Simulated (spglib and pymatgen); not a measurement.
La₂Zn₅Pb: a form to analyse

An unreduced description of a crystal follows.

```yaml
crystal:
  lattice:
    - [-2.95684, 2.12770, -8.01313]
    - [2.51738, 10.74412, -6.43009]
    - [7.33056, 5.50995, -1.24194]
  atoms:
    - { symbol: La, position: [0.44252, 0.65849, 0.83334] }
    - { symbol: La, position: [0.23466, 0.45063, 0.29120] }
    - { symbol: La, position: [0.23466, 0.45063, 0.79120] }
    - { symbol: La, position: [0.02680, 0.24277, 0.74906] }
    - { symbol: Pb, position: [0.79038, 0.00635, 0.48548] }
    - { symbol: Pb, position: [0.67894, 0.89491, 0.09692] }
    - { symbol: Zn, position: [0.04885, 0.26482, 0.36956] }
    - { symbol: Zn, position: [0.89273, 0.10870, 0.14505] }
    - { symbol: Zn, position: [0.42047, 0.63644, 0.49794] }
    - { symbol: Zn, position: [0.42047, 0.63644, 0.21284] }
    - { symbol: Zn, position: [0.57659, 0.79256, 0.96119] }
    - { symbol: Zn, position: [0.04885, 0.26482, 0.08446] }
    - { symbol: Zn, position: [0.57659, 0.79256, 0.43735] }
    - { symbol: Zn, position: [0.89273, 0.10870, 0.62121] }
    - { symbol: Zn, position: [0.62888, 0.84485, 0.64698] }
    - { symbol: Zn, position: [0.84044, 0.05641, 0.93542] }
```

**Question.** Find the space group, the conventional cell and the occupied Wyckoff positions.

**Answer.** Orthorhombic, point group mmm, Pearson symbol oS32; the primitive cell holds 16 atoms. Sites, in one of the equivalent choices of origin:

Space group Cmcm (No. 63); a = 4.591 Å, b = 16.995 Å, c = 9.254 Å, α = 90.00°, β = 90.00°, γ = 90.00°

| atom | site | symmetry | x | y | z |
|---|---|---|---|---|---|
| La | 4c | m2m | 0.0000 | 0.2079 | 0.7500 |
| La | 4a | 2/m.. | 0.0000 | 0.0000 | 0.0000 |
| Zn | 8f | m.. | 0.0000 | 0.1858 | 0.1075 |
| Zn | 8f | m.. | 0.0000 | 0.3419 | 0.0119 |
| Zn | 4c | m2m | 0.0000 | 0.6058 | 0.2500 |
| Pb | 4c | m2m | 0.0000 | 0.4443 | 0.2500 |

The structure is the DFT-relaxed one (GGA, GGA+U or r2SCAN) of Materials Project entry mp-1105849. Analysis: spglib and pymatgen, 0.01 Å.
